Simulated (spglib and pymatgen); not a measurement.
Simulated powder pattern, Fe Kα, λ = 1.93735 Å (kinematic, ideal powder, no thermal factors, no anomalous dispersion; the 14 strongest lines at most, above 1 %, up to 2θ = 90°):

| 2θ (°) | I/Imax (%) |
|---|---|
| 24.14 | 46 |
| 27.95 | 4.0 |
| 39.94 | 87 |
| 47.21 | 100 |
| 49.45 | 8.6 |
| 57.76 | 4.1 |
| 63.51 | 11 |
| 65.36 | 1.6 |
| 72.53 | 32 |
| 77.72 | 33 |
| 86.16 | 23 |

Problem. Pick the candidate that matches the pattern.
A. La4(YS2)11, C2/m (No. 12), a = 39.5046 Å, b = 3.9931 Å, c = 11.4471 Å, α = γ = 90.00°, β = 91.56°
B. LaYMg4, F-43m (No. 216), a = b = c = 8.6658 Å, α = β = γ = 90.00°
C. LaYAl4, F-43m (No. 216), a = b = c = 8.0226 Å, α = β = γ = 90.00°
D. LaYS3, P2₁/m (No. 11), a = 11.1340 Å, b = 4.0257 Å, c = 21.7603 Å, α = γ = 90.00°, β = 101.29°

Solution. C, LaYAl4, F-43m (No. 216), a = b = c = 8.0226 Å, α = β = γ = 90.00°

Other candidates: La4(YS2)11, DFT-relaxed, Materials Project mp-1195795; LaYS3, DFT-relaxed, Materials Project mp-1200447; LaYMg4, DFT-relaxed, Materials Project mp-1222695.

Structure: Materials Project mp-1222683, relaxed with DFT. Analysis: spglib and pymatgen, 0.01 Å.
